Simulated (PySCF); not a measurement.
Delta-SCF ions had no search for a lower state. Excitations are Tamm–Dancoff values on a coarser integration grid. The basis has no diffuse functions, so Rydberg states are missing or too high.

Cartesian coordinates (Å):
SMILES: C=BBB
```xyz
9

B      1.8818    -0.6493     0.3296
B      0.2709    -0.8543     0.2103
B     -0.8381     0.2457    -0.1375
C     -1.7944     1.1985    -0.4384
H      2.4020    -0.3762     1.3688
H      2.6029    -0.7993    -0.6099
H     -0.1292    -1.9680     0.4081
H     -2.8519     0.9680    -0.4961
H     -1.5440     2.2349    -0.6350
```
Charge 0, multiplicity 1.

What S1 excitation (TDA), T1 excitation (TDA), vertical ionisation energy (Delta-SCF), brightest of the four lowest singlets (TDA) and total energy does PySCF 2.14.0 with TPSSh-D3(BJ)/def2-TZVP // CAM-B3LYP-D3(BJ)/def2-TZVP give?


```json
{
  "S1 excitation (TDA)": "3.81 eV",
  "T1 excitation (TDA)": "2.41 eV",
  "vertical ionisation energy (Delta-SCF)": "9.02 eV",
  "brightest of the four lowest singlets (TDA)": "4.82 eV",
  "total_energy": "-115.6192 Ha"
}
```
